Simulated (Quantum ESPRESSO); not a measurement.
CsLiBr2 (P4/nmm) under strain

```xyz
8
Lattice="5.1812 0.0000 0.0000 0.0000 5.1812 0.0000 0.0000 0.0000 9.9301" Properties=species:S:1:pos:R:3 pbc="T T T"
Cs     0.0000     2.5906     2.9793
Cs     2.5906     0.0000     6.9507
Li     2.5906     0.0000     0.8190
Li     0.0000     2.5906     9.1110
Br     0.0000     2.5906     6.6126
Br     2.5906     0.0000     3.3174
Br     0.0000     0.0000     0.0000
Br     2.5906     2.5906     0.0000
```
Geometry: a computed entry of the Materials Project; it was not checked against measured cells. It is CsLiBr2 in P4/nmm; whether this form has been observed was not checked. Stability against distortions was not tested. The layers lie 3.3 Å apart; this gap hangs on dispersion, and neither it nor the stacking was checked against the measured crystal.

Isotropic strain: all lattice vectors are scaled together, so the volume changes by about three times as much; fractional positions kept.

Method: field gradients by PBE PAW (JTH datasets; density from pw.x of a modified build of Quantum ESPRESSO, gradients reconstructed from it by a script), 20 Ha, k-mesh 5×5×3 through Γ. Values are those of the named site's first atom. Cores are frozen. Against all-electron runs on small test molecules, this scheme's |Vzz| missed by +6 % on Li, −5 % on Br. Cs had no test against all-electron runs. Spin–orbit coupling is left out, a limit on Cs. The structure is static (0 K, no zero-point motion).

Unchanged cell: Vzz Cs (a.u.) = 0.284, Vzz Br1 (a.u.) = 0.446, Vzz Br2 (a.u.) = -0.292.

How do these values move along the path (lattice scale factor: 0.98, 1.02)?


```json
[
 {"lattice scale factor": "0.98", "Vzz Cs (a.u.)": "0.309", "Vzz Br1 (a.u.)": "0.420", "Vzz Br2 (a.u.)": "-0.231"},
 {"lattice scale factor": "1", "Vzz Cs (a.u.)": "0.284", "Vzz Br1 (a.u.)": "0.446", "Vzz Br2 (a.u.)": "-0.292"},
 {"lattice scale factor": "1.02", "Vzz Cs (a.u.)": "0.262", "Vzz Br1 (a.u.)": "0.473", "Vzz Br2 (a.u.)": "-0.347"}
]
```
